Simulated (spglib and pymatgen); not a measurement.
# Te₇IrCl₇ in P-1

```cif
data_Cl14Ir2Te14
_chemical_formula_sum 'Te14 Ir2 Cl14'
_space_group_name_H-M_alt 'P-1'
_space_group_IT_number 2
_space_group_name_Hall '-P 1'
_cell_length_a 9.47735
_cell_length_b 10.35027
_cell_length_c 11.66484
_cell_angle_alpha 68.956
_cell_angle_beta 66.668
_cell_angle_gamma 66.895
loop_
_atom_site_label
_atom_site_type_symbol
_atom_site_symmetry_multiplicity
_atom_site_Wyckoff_symbol
_atom_site_fract_x
_atom_site_fract_y
_atom_site_fract_z
_atom_site_occupancy
Te1 Te 2 i 0.79350 0.05120 0.29840 1
Te2 Te 2 i 0.65340 0.28740 0.11990 1
Te3 Te 2 i 0.06860 0.15440 0.19560 1
Te4 Te 2 i 0.04470 0.65930 0.01610 1
Te5 Te 2 i 0.19260 0.94650 0.03100 1
Te6 Te 2 i 0.34010 0.23620 0.72750 1
Te7 Te 2 i 0.05680 0.65820 0.33960 1
Ir1 Ir 2 i 0.07260 0.14900 0.84090 1
Cl1 Cl 2 i 0.67430 0.73970 0.03830 1
Cl2 Cl 2 i 0.19650 0.50530 0.68980 1
Cl3 Cl 2 i 0.35150 0.25750 0.50600 1
Cl4 Cl 2 i 0.46860 0.03180 0.26820 1
Cl5 Cl 2 i 0.20930 0.46210 0.20800 1
Cl6 Cl 2 i 0.32000 0.67610 0.28430 1
Cl7 Cl 2 i 0.01910 0.15580 0.52980 1
```

Do the factor-group analysis of the Γ-point phonons.

Point group -1, 30 atoms in the primitive cell, 90 modes. Γ = 45Ag + 45Au. Acoustic: 3Au. IR active: 42Au. Raman active: 45Ag. Silent: none. (Labels as in phonopy's character tables, standard setting.)

Structure: Materials Project mp-1193756, relaxed with DFT. Worked out with spglib and pymatgen to 0.01 Å.
